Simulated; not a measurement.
# Hf2NCl2 MXene bilayer (AA) in a perpendicular field

Aim: how the Hf2NCl2 MXene bilayer (AA) screens a field along its normal, and what the field does to its bands. A positive field points along +c.

Method: plane-wave DFT, LDA, built-in PAW.

### 1. Set-up

The cell holds 10 atoms: 4 Cl, 4 Hf and 2 N. Its edges and angles: a = 3.217 Å, b = 3.217 Å, c = 61.826 Å, α = 90.0°, β = 90.0°, γ = 120.0°. Regions: layer 1: Hf2NCl2 MXene, 5 atoms (2 Cl, 2 Hf and 1 N); layer 2: Hf2NCl2 MXene, 5 atoms (2 Cl, 2 Hf and 1 N). Vacuum lies along c.

### 2. Relaxing the slab

The starting cell is a guess, so the in-plane lattice and the atoms are relaxed first, with the slab cut off from its images along the normal.

input.yaml reads:

```yaml
crystal:
  lattice:
    - [3.2175, 0.0, 0.0]
    - [-1.60875, 2.7864367367, 0.0]
    - [0.0, 0.0, 61.8260622582]
  atoms:
    - { symbol: Cl, position: [0.3333333333, 0.6666666667, 0.3752462821] }
    - { symbol: Hf, position: [0.6666666667, 0.3333333333, 0.4045539191], spin: 1.0 }
    - { symbol: "N", position: [0.0, 0.0, 0.4250879743] }
    - { symbol: Hf, position: [0.3333333333, 0.6666666667, 0.4456220295], spin: 1.0 }
    - { symbol: Cl, position: [0.6666666667, 0.3333333333, 0.4749296665] }
    - { symbol: Cl, position: [0.3333333333, 0.6666666667, 0.5250703335] }
    - { symbol: Hf, position: [0.6666666667, 0.3333333333, 0.5543779705], spin: 1.0 }
    - { symbol: "N", position: [0.0, 0.0, 0.5749120257] }
    - { symbol: Hf, position: [0.3333333333, 0.6666666667, 0.5954460809], spin: 1.0 }
    - { symbol: Cl, position: [0.6666666667, 0.3333333333, 0.6247537179] }
  periodic: [true, true, false]
magnetization:
  spin_polarized: true
kpoints:
  mp_grid: { grid: [12, 12, 1] }
hamiltonian:
  xc: lda
scf:
  occupations: { method: fermi_dirac, width: 0.05 }
  convergence: { dr2_threshold: 1.0e-09 }
relax:
  f_tol: 0.004
  max_steps: 90
  cell: {}
output:
  write_potential: true
  write_density: true
  volumetric_format: npy
```

Started as:

```console
> dft run input.yaml --threads 4 --pin off --max-ram 12288MiB --backend cpu --events-out ev --progress --plain --runs-dir out
```

Numbers of over 12 decimals in the logs are rounded to 6 here.

Log:

```text
Warning: relax.cell: scf.convergence.dr2_threshold = 1e-9 eV is looser than the 1.54682715564e-10 eV advised for a relaxation that steers and ends on the stress (1e-10 eV for each atom of the cell: 10, times the square of relax.cell.stress_2d_tol = 0.05 N/m over 25.4 Å (the atoms' height at the walk's start and 5 Å past either face), 1.966e-2 GPa, over a crystal's default 0.05). What an SCF threshold leaves in a stress goes as its square root, and in the free energy as the threshold itself, and one threshold admits the most on a small cell: [figures from the program's tests cut] Set scf.convergence.dr2_threshold to 1.54682715564e-10 eV or tighter. [rest of the remark cut]
Engine: dft, x86_64-unknown-linux-gnu
Pseudopotentials: kind: paw
Pseudopotential: Cl, paw, valence charge 7, recommended cutoff 420 eV (normal), Cl.paw
Pseudopotential: Hf, paw, valence charge 26, recommended cutoff 420 eV (normal), Hf.paw
Pseudopotential: N, paw, valence charge 5, recommended cutoff 420 eV (normal), N.paw
Functional definition: SPW92
  exchange = slater_x
  correlation = pw_c
Crystal: 10 atoms, lattice volume = 554.293 Å³
Basis set: ecut = 420 eV, 11043 PW (Γ)
Bands: 88, of which v1, the nominal top of the filled ones, is band 71 counted from 1 (70 counted from 0)
Symmetry: 12 space group operations
Space group: P-3m1 (ITA 164), of the structure as read, at distance tolerance 8.2e-5 Å
Magnetic group: BNS 164.85 (UNI 1315), of the structure as read, at distance tolerance 8.2e-5 Å
k-points: 19 of 144
Non-local potential: Cl, projectors of the file, l = 0: 2, l = 1: 2, l = 2: 2
Non-local potential: Hf, projectors of the file, l = 0: 3, l = 1: 2, l = 2: 2, l = 3: 3
Non-local potential: N, projectors of the file, l = 0: 2, l = 1: 2, l = 2: 1
PAW form: soft (Blöchl's): semilocal exchange-correlation on the pseudo side does not see the compensation charge
PAW frozen core: Cl, regenerated for the run's functional, and the local potential with it (the file was generated under x = pbe(κ = 0.804, μ = 0.219515), c = pbe(β = 0.066725))
PAW frozen core: Hf, regenerated for the run's functional, and the local potential with it (the file was generated under x = pbe(κ = 0.804, μ = 0.219515), c = pbe(β = 0.066725))
PAW frozen core: N, regenerated for the run's functional, and the local potential with it (the file was generated under x = pbe(κ = 0.804, μ = 0.219515), c = pbe(β = 0.066725))
PAW one-centre angular grid: Cl, 110 points (default); XC on 64 Gauss nodes
PAW one-centre angular grid: Hf, 590 points (default); XC on 64 Gauss nodes
PAW one-centre angular grid: N, 110 points (default); XC on 64 Gauss nodes
Initial density: superposition of atomic densities (neutral atoms: chi_scale 0, normalization atom)
Starting moments: Σ|m| = 4 μB on 4 of 10 sites
Initial wavefunctions: pseudopotential atomic-orbital guess
Functional: x = slater, c = lda
SCF iter   1: F=—  HF=-66853.370646 eV  |F-HF|=—  |Δ(HF+E_count)|=         —  Δρ=2.54e-2 (↑2.54e-2 ↓2.41e-2)  dr2=2.75e1  dr2_m=2.54e-1  M=1.191 μB ∫|m|=1.383 μB  β_m=0.30  ethr=3.10e-3  ⟨swp⟩=11.2  Hψ=20021  notcnv=0  defer=77
Mixer restart at iter 1: flushing history
preconditioner: auto → LDOS  [metal: Δε(μ)=0.008 eV  Ē_g=17.218 eV  σ=0.050 eV  W_gap=0.04  n_scr=42 (ndim 8)  ℏωp=18.3 eV  f_vac=0.700  D(μ)=5.12/eV (n_scr^D=24)]
spin=Collinear: LDOS preconditioning applied to the charge; magnetization (m = ρ↑ − ρ↓) channel mixes plain (no charge-response kernel on spin).
SCF iter   2: F=—  HF=-66851.069048 eV  |F-HF|=—  |Δ(HF+E_count)|=    2.30e0  Δρ=1.90e-2 (↑1.90e-2 ↓1.81e-2)  dr2=1.55e1  dr2_m=1.70e-1  M=0.808 μB ∫|m|=1.026 μB  β_m=0.65  ethr=3.10e-3  ⟨swp⟩=3.1  Hψ=5134  notcnv=0  defer=304
SCF iter   3: F=—  HF=-66848.420329 eV  |F-HF|=—  |Δ(HF+E_count)|=    2.65e0  Δρ=3.77e-3 (↑3.33e-3 ↓3.77e-3)  dr2=2.28e-1  dr2_m=3.75e-3  M=0.098 μB ∫|m|=0.186 μB  β_m=0.64  ethr=3.10e-3  ⟨swp⟩=4.4  Hψ=7996  notcnv=0  defer=304
SCF iter   4: F=—  HF=-66848.417729 eV  |F-HF|=—  |Δ(HF+E_count)|=         —  Δρ=1.48e-3 (↑1.48e-3 ↓1.11e-3)  dr2=3.08e-2  dr2_m=1.95e-3  M=0.026 μB ∫|m|=0.072 μB  β_m=0.64  ethr=1.61e-4  ⟨swp⟩=4.9  Hψ=9103  notcnv=0  defer=260
SCF iter   5: F=—  HF=-66848.416263 eV  |F-HF|=—  |Δ(HF+E_count)|=   1.47e-3  Δρ=5.42e-4 (↑5.42e-4 ↓4.41e-4)  dr2=3.84e-3  dr2_m=3.46e-4  M=0.010 μB ∫|m|=0.032 μB  β_m=0.73  ethr=2.17e-5  ⟨swp⟩=3.6  Hψ=8001  notcnv=0  defer=260
SCF iter   6: F=—  HF=-66848.417043 eV  |F-HF|=—  |Δ(HF+E_count)|=   7.80e-4  Δρ=1.98e-4 (↑1.42e-4 ↓1.98e-4)  dr2=3.21e-4  dr2_m=4.12e-5  M=0.002 μB ∫|m|=0.009 μB  β_m=0.62  ethr=2.70e-6  ⟨swp⟩=3.2  Hψ=7644  notcnv=0  defer=260
SCF iter   7: F=—  HF=-66848.416734 eV  |F-HF|=—  |Δ(HF+E_count)|=   3.09e-4  Δρ=7.54e-5 (↑5.55e-5 ↓7.54e-5)  dr2=3.97e-5  dr2_m=1.04e-5  M=0.001 μB ∫|m|=0.004 μB  β_m=0.70  ethr=2.26e-7  ⟨swp⟩=3.6  Hψ=8612  notcnv=0  defer=260
SCF iter   8: F=—  HF=-66848.416775 eV  |F-HF|=—  |Δ(HF+E_count)|=   4.07e-5  Δρ=3.17e-5 (↑3.17e-5 ↓1.76e-5)  dr2=1.29e-5  dr2_m=7.56e-7  M=0.000 μB ∫|m|=0.001 μB  β_m=0.65  ethr=2.80e-8  ⟨swp⟩=3.1  Hψ=8027  notcnv=0  defer=260
SCF iter   9: F=—  HF=-66848.416774 eV  |F-HF|=—  |Δ(HF+E_count)|=   8.42e-7  Δρ=8.76e-6 (↑8.76e-6 ↓4.94e-6)  dr2=5.00e-7  dr2_m=1.55e-7  M=0.000 μB ∫|m|=0.000 μB  β_m=0.73  ethr=9.10e-9  ⟨swp⟩=2.9  Hψ=6407  notcnv=0  defer=260
SCF iter  10: F=—  HF=-66848.416774 eV  |F-HF|=—  |Δ(HF+E_count)|=   1.43e-7  Δρ=2.31e-6 (↑2.31e-6 ↓2.02e-6)  dr2=5.64e-8  dr2_m=1.51e-8  M=0.000 μB ∫|m|=0.000 μB  β_m=0.71  ethr=3.52e-10  ⟨swp⟩=4.5  Hψ=9602  notcnv=0  defer=260
SCF iter  11: F=—  HF=-66848.416774 eV  |F-HF|=—  |Δ(HF+E_count)|=   7.77e-9  Δρ=8.04e-7 (↑7.08e-7 ↓8.04e-7)  dr2=3.44e-9  dr2_m=2.15e-9  M=0.000 μB ∫|m|=0.000 μB  β_m=0.71  ethr=3.97e-11  ⟨swp⟩=3.8  Hψ=8010  notcnv=0  defer=260
SCF iter  12: F=—  HF=-66848.416774 eV  |F-HF|=—  |Δ(HF+E_count)|=   5.22e-9  Δρ=3.58e-7 (↑3.58e-7 ↓2.93e-7)  dr2=1.44e-9  dr2_m=2.87e-10  M=0.000 μB ∫|m|=0.000 μB  β_m=0.61  ethr=2.43e-12  ⟨swp⟩=4.6  Hψ=9196  notcnv=0  defer=260
SCF iter  13: F=-66848.416774 eV  HF=-66848.416774 eV  |F-HF|=1.25e-9  |Δ(HF+E_count)|=  7.28e-11  Δρ=1.05e-7 (↑7.57e-8 ↓1.05e-7)  dr2=8.40e-11  dr2_m=1.73e-11  M=0.000 μB ∫|m|=0.000 μB  ethr=1.00e-12  ⟨swp⟩=35.4  Hψ=55660  notcnv=0
[...]
relax step  11: F+E_penalty+E_count = -66848.96924729 eV  Δ(F+E_penalty+E_count) = +6.407e-5 eV  max|allowed force component| = 3.176e-4 eV/Å  Δτ_max = 0.0004 Å  P = +0.003 N/m  Ω = 591.647 Å³  energy of the carried Pulay correction = -2.700e-4 eV  fix = [c, alpha, beta]  reactions: c +0.000 N/m  (6 SCF iters, accepted)
iter 1 solved again at ethr=2.87e-7 eV; its pass at ethr=3.10e-3 eV (dr2=4.08e-4 eV) is discarded
SCF iter   1: F=—  HF=-66848.969507 eV  |F-HF|=—  |Δ(HF+E_count)|=         —  Δρ=2.15e-6 (↑2.11e-6 ↓2.15e-6)  dr2=3.43e-8  dr2_m=2.50e-11  M=-0.000 μB ∫|m|=0.000 μB  β_m=0.65  ethr=2.87e-7  ⟨swp⟩=6.9  Hψ=38450  notcnv=0
eigensolver tolerance schedule: the retry pair's looser diagonalisation over-reported the residual by 11881.91 of it (diagonalisation noise at an unbounded share of the residual, at the tolerance the schedule requests for it); recorded, not acted on — ethr = c·dr2/N_el stays at c = 1.0e-1
preconditioner: auto → LDOS  [metal: Δε(μ)=0.074 eV  Ē_g=17.318 eV  σ=0.050 eV  W_gap=0.34  n_scr=40 (ndim 8)  ℏωp=17.7 eV  f_vac=0.721  D(μ)=3.52/eV (n_scr^D=20)]
spin=Collinear: LDOS preconditioning applied to the charge; magnetization (m = ρ↑ − ρ↓) channel mixes plain (no charge-response kernel on spin).
SCF iter   2: F=—  HF=-66848.969549 eV  |F-HF|=—  |Δ(HF+E_count)|=   4.13e-5  Δρ=1.11e-6 (↑1.11e-6 ↓1.08e-6)  dr2=2.16e-8  dr2_m=6.10e-12  M=-0.000 μB ∫|m|=0.000 μB  β_m=0.38  ethr=2.42e-11  ⟨swp⟩=6.7  Hψ=16243  notcnv=0
SCF iter   3: F=—  HF=-66848.969549 eV  |F-HF|=—  |Δ(HF+E_count)|=   9.04e-8  Δρ=6.86e-7 (↑6.86e-7 ↓6.74e-7)  dr2=2.92e-9  dr2_m=5.68e-12  M=-0.000 μB ∫|m|=0.000 μB  β_m=0.69  ethr=1.52e-11  ⟨swp⟩=2.7  Hψ=5370  notcnv=0
SCF iter   4: F=—  HF=-66848.969552 eV  |F-HF|=—  |Δ(HF+E_count)|=   3.73e-6  Δρ=2.69e-7 (↑2.69e-7 ↓2.68e-7)  dr2=1.07e-9  dr2_m=4.82e-13  M=-0.000 μB ∫|m|=0.000 μB  β_m=0.56  ethr=2.05e-12  ⟨swp⟩=3.8  Hψ=9120  notcnv=0
SCF iter   5: F=-66848.969552 eV  HF=-66848.969552 eV  |F-HF|=5.12e-8  |Δ(HF+E_count)|=   5.20e-8  Δρ=9.83e-8 (↑9.65e-8 ↓9.83e-8)  dr2=8.18e-11  dr2_m=2.71e-13  M=-0.000 μB ∫|m|=0.000 μB  ethr=1.00e-12  ⟨swp⟩=18.7  Hψ=32875  notcnv=0
the starting moments were not kept: the SCF closed with an absolute magnetisation of 1.0e-6 μB, where they sum to 4 μB in size (4 sites). That is at most 0.1 of that sum. Measured as dr2_m measures the in/out step, that magnetisation stands 6.2e-14 eV from none, at or under the dr2_threshold of 1.0e-9 eV: it is no larger than a step whose dr2_m would equal this threshold.
SCF 12 converged in 5 iterations: F = -66848.969552 eV  dr2 = 8.18e-11
relax step  12: F+E_penalty+E_count = -66848.96955241 eV  Δ(F+E_penalty+E_count) = -3.051e-4 eV  max|allowed force component| = 3.382e-4 eV/Å  Δτ_max = 0.0000 Å  P = +0.004 N/m  Ω = 591.647 Å³  fix = [c, alpha, beta]  reactions: c +0.000 N/m  stress off target by 3.68e-3 N/m on what of the cell is left free  SCF on the basis re-selected at this cell (its energy is not comparable with the rows above)  (5 SCF iters)
basis re-selected at this cell: Δ(F+E_penalty+E_count) = -3.051e-4 eV, ΔP = +0.001 N/m vs the last step (what re-selecting the basis moved, of the pressure what is left beyond the Pulay correction that the steps carried, after the strain that the cell walked since its last selection, with what the two solves' SCF thresholds leave and, on support functions, any second-order correction that the steps lacked; it is no m [...]
WARN: The output density's exchange-correlation potential varies sharply where the density is thin. Do not read a vacuum level from v_tot or v_xc, or from such a field of the output density. On a cell that repeats whose density bears no net charge and no dipole along the vacuum's axis use v_es (v_loc + v_h of the components); under efield.dipole_correction with no amplitude use v_es + v_field, which holds any externa [...]
SCF converged after 5 iterations
Magnetization: -0.0000 μB (71.0000 up, 71.0000 down)
Absolute magnetization: 0.0000 μB (∫|ρ↑−ρ↓|, with the PAW one-centre terms)
Spin contamination: 0.0000 ħ² per cell (⟨S²⟩ above its minimum at these occupations)
Per-site moments (μB) at R_I (Å): [(5.14991046570268e-10, 1.065929), (-6.063742686336697e-8, 0.912219), (1.073827653717163e-7, 0.912219), (-5.995869964696612e-8, 0.912378), (9.382042003346198e-10, 1.066003), (9.382043044424416e-10, 1.066003), (-5.995869976039907e-8, 0.912378), (1.073827654025566e-7, 0.912219), (-6.063742690593546e-8, 0.912219), (5.149910454497414e-10, 1.065929)]
Free energy (F): -66848.969552 eV
Harris-Foulkes:  -66848.969552 eV  (|F-HF|=5.12e-8)
Internal energy: -66848.942246 eV  (E = F + TS)
E sigma→0 (E₀):  -66848.955899 eV
Entropy (-TS):   -0.027306 eV (-2.731 meV/atom)
Fermi energy:    -3.593878 eV
--- Per-component energies (eV) ---
  E_band       = -2925.273356
  E_kinetic    = 2624.251263
  E_local      = -1968433.847263  (includes V_loc(G=0)·N_el)
  E_nonlocal   = -4715.356770
  E_hartree    = 981842.809113
  E_xc         = -1740.805238
  E_vxc        = -1715.271103  (∫ρ·V_xc dr)
  E_paw        = -29479.414196  (= ΣΔE_a)
  E_vpaw       = 5629.329896  (= ΣTr[D̂ρ^β])
  E_aug_tail   = 0.000572  (compensation charges beyond the density's cutoff)
  E_ewald      = 953042.669248
  E_core_change = 10.751025  (= ΣΔE_core)
  E_smearing   = -0.027306  (= −TS)
  E_closure    = -0.000000  (closes the sum)
  Σ components = -66848.969552   (vs F -66848.969552, Δ=0.00e0)
--- Forces (eV/Å), atoms counted from 1 ---
  atom   1  Cl     0.00000000    -0.00000000    -0.00026587
  atom   2  Hf     0.00000000     0.00000000     0.00029134
  atom   3  N      0.00000000    -0.00000000     0.00006016
  atom   4  Hf     0.00000000    -0.00000000    -0.00033817
  atom   5  Cl    -0.00000000     0.00000000     0.00031326
  atom   6  Cl     0.00000000    -0.00000000    -0.00031326
  atom   7  Hf    -0.00000000     0.00000000     0.00033817
  atom   8  N      0.00000000     0.00000000    -0.00006016
  atom   9  Hf     0.00000000    -0.00000000    -0.00029134
  atom  10  Cl     0.00000000     0.00000000     0.00026587
  max |Σ_I F_I| component: 1.85e-17 eV/Å
--- 2D stress c σ (N/m, compression-positive) ---
        0.003680       0.000000      -0.000000
       -0.000000       0.003680      -0.000000
       -0.000000      -0.000000       0.000000
  P = ½ c Tr σ = 0.0037 N/m
--- Band table (eV; the first three rows and the last of 38) ---
  k-point 0 ↑: bands = [... 67 lower, -7.7478, -4.3473, -4.3473, -4.3432, -4.3432, -3.1370, -3.1312, -2.8187, ... 13 higher]
  k-point 1 ↑: bands = [... 67 lower, -7.8615, -4.6297, -4.6237, -4.1736, -4.1672, -3.1291, -3.1067, -2.4949, ... 13 higher]
  k-point 2 ↑: bands = [... 67 lower, -8.1041, -5.2217, -5.1836, -3.7062, -3.6967, -3.1762, -3.1074, -2.3200, ... 13 higher]
  k-point 18 ↓: bands = [... 67 lower, -9.0759, -3.7732, -3.7732, -3.7603, -3.7603, -3.6973, -3.5432, -1.2908, ... 13 higher]
  the weakly bound empty levels are not read free of the cell's end (no_gap_told)
--- Relaxed structure (10 steps of the walk, 10 accepted, 2 SCFs on fresh bases) ---
  F+E_penalty+E_count = -66848.96955241 eV   max|allowed force component| = 3.382e-4 eV/Å   (the final SCF, on the basis selected at the relaxed cell)
  cell:  # Å, volume = 591.6472 Å³
    - [3.324148, 0, 0]
    - [-1.662074, 2.878796, 0]
    - [0, 0, 61.8260622582]
  atoms:
    - { symbol: Cl, position: [0.333333, 0.666667, 0.384487] }
    - { symbol: Hf, position: [0.666667, 0.333333, 0.412474] }
    - { symbol: N, position: [2.1173388647746343e-18, 4.2346777295492694e-18, 0.430245] }
    - { symbol: Hf, position: [0.333333, 0.666667, 0.448029] }
    - { symbol: Cl, position: [0.666667, 0.333333, 0.476020] }
    - { symbol: Cl, position: [0.333333, 0.666667, 0.523980] }
    - { symbol: Hf, position: [0.666667, 0.333333, 0.551971] }
    - { symbol: N, position: [-2.117338864774635e-18, -4.2346777295492694e-18, 0.569755] }
    - { symbol: Hf, position: [0.333333, 0.666667, 0.587526] }
    - { symbol: Cl, position: [0.666667, 0.333333, 0.615513] }
```

Elapsed: 6.6 min, on 4 threads of Intel Xeon Platinum 8488C (Sapphire Rapids), shared host; peak memory 2.4 GiB.

Step by step:

| step | energy less that of the first step (eV) | largest force component (eV/Å) | volume (Å³) |
| --- | --- | --- | --- |
| 1 | 0.0000 | 1.4647 | 554.29 |
| 2 | -0.3959 | 0.8303 | 570.72 |
| 3 | -0.5039 | 0.1819 | 593.67 |
| 4 | -0.5234 | 0.2831 | 589.16 |
| 5 | -0.5329 | 0.0908 | 590.05 |
| 6 | -0.5337 | 0.0560 | 591.11 |
| 7 | -0.5344 | 0.0019 | 590.74 |
| 8 | -0.5344 | 0.0013 | 590.83 |
| 9* | -0.5526 | 0.0018 | 590.83 |
| 10 | -0.5525 | 0.0038 | 591.42 |
| 11 | -0.5525 | 0.0003 | 591.65 |
| 12* | -0.5528 | 0.0003 | 591.65 |

Relaxation steps marked * repeat the geometry before them on a plane-wave basis chosen anew for their cell, so energy and pressure can jump there.

Forces are held to the 12 operations that the run works with; a distortion that breaks them can't arise in this run.

| cell as run | before | after | change |
| --- | --- | --- | --- |
| a (Å) | 3.217 | 3.324 | +3.3 % |
| b (Å) | 3.217 | 3.324 | +3.3 % |

The atoms that moved most (Å, along periodic axes as changes of fractional coordinates times the final cell, across vacuum about the mean position):

| atom | dx | dy | dz | length |
| --- | --- | --- | --- | --- |
| Cl10 | 0.000 | 0.000 | -0.571 | 0.571 |
| Cl1 | 0.000 | 0.000 | 0.571 | 0.571 |
| Hf9 | 0.000 | 0.000 | -0.490 | 0.490 |
| Hf2 | 0.000 | 0.000 | 0.490 | 0.490 |
| N8 | 0.000 | 0.000 | -0.319 | 0.319 |
| N3 | 0.000 | 0.000 | 0.319 | 0.319 |
| Hf4 | 0.000 | 0.000 | 0.149 | 0.149 |
| Hf7 | 0.000 | 0.000 | -0.149 | 0.149 |

This step gave:

```yaml
energy_at_zero_smearing: -66848.9559 eV
```

The lattice constant a goes from 3.217 to 3.324 Å.

(Continued in part 2 of 4.)

[Logs are printed without paths, hosts, clocks, repeated set-up lines and the standing remarks that a program may print on its own settings, such as how far it seeks lower states.]

[Hosts, paths, dates, database ids (printed as entryN), source tags and the programs' standing remarks are cut or masked in the printed files.]

[Maps of the electrostatic potential energy from the program leave out the sawtooth potential of an applied field or a dipole correction, so their vacuum need not be flat; planar profiles and work functions include it.]
